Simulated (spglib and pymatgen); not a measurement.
Data:

```yaml
crystal:
  lattice:
    - [4.39447, 2.53715, 4.16903]
    - [-4.39447, 2.53715, 4.16903]
    - [0.00000, -5.07430, 4.16903]
  atoms:
    - { symbol: Sm, position: [0.65724, 0.65724, 0.65724] }
    - { symbol: Sm, position: [0.34276, 0.34276, 0.34276] }
    - { symbol: Fe, position: [0.00000, 0.00000, 0.50000] }
    - { symbol: Fe, position: [0.50000, 0.00000, 0.00000] }
    - { symbol: Fe, position: [0.00000, 0.50000, 0.00000] }
    - { symbol: Fe, position: [0.27955, 0.72045, 0.00000] }
    - { symbol: Fe, position: [0.72045, 0.27955, 0.00000] }
    - { symbol: Fe, position: [0.00000, 0.27955, 0.72045] }
    - { symbol: Fe, position: [0.00000, 0.72045, 0.27955] }
    - { symbol: Fe, position: [0.72045, 0.00000, 0.27955] }
    - { symbol: Fe, position: [0.27955, 0.00000, 0.72045] }
    - { symbol: Fe, position: [0.33830, 0.33830, 0.85046] }
    - { symbol: Fe, position: [0.66170, 0.66170, 0.14954] }
    - { symbol: Fe, position: [0.85046, 0.33830, 0.33830] }
    - { symbol: Fe, position: [0.14954, 0.66170, 0.66170] }
    - { symbol: Fe, position: [0.33830, 0.85046, 0.33830] }
    - { symbol: Fe, position: [0.66170, 0.14954, 0.66170] }
    - { symbol: Fe, position: [0.90501, 0.90501, 0.90501] }
    - { symbol: Fe, position: [0.09499, 0.09499, 0.09499] }
    - { symbol: B, position: [0.50000, 0.50000, 0.00000] }
    - { symbol: B, position: [0.00000, 0.50000, 0.50000] }
    - { symbol: B, position: [0.50000, 0.00000, 0.50000] }
```

Find the space group, the conventional cell and the occupied Wyckoff positions.

Trigonal, point group -3m, Pearson symbol hR22; the primitive cell holds 22 atoms. Sites, in one of the equivalent choices of origin:

Space group R-3m, hexagonal axes (No. 166); a = 8.789 Å, b = 8.789 Å, c = 12.507 Å, α = 90.00°, β = 90.00°, γ = 120.00°

```
atom  site  symmetry       x       y       z
----  ----  --------  ------  ------  ------
Sm      6c        3m  0.0000  0.0000  0.3428
Fe      9d      .2/m  0.5000  0.5000  0.5000
Fe     18f        .2  0.0000  0.2795  0.0000
Fe     18h        .m  0.1626  0.3252  0.1757
Fe      6c        3m  0.0000  0.0000  0.0950
B       9e      .2/m  0.0000  0.5000  0.0000
```

Structure: Materials Project mp-1190200, relaxed with DFT. Analysis: spglib and pymatgen, 0.01 Å.
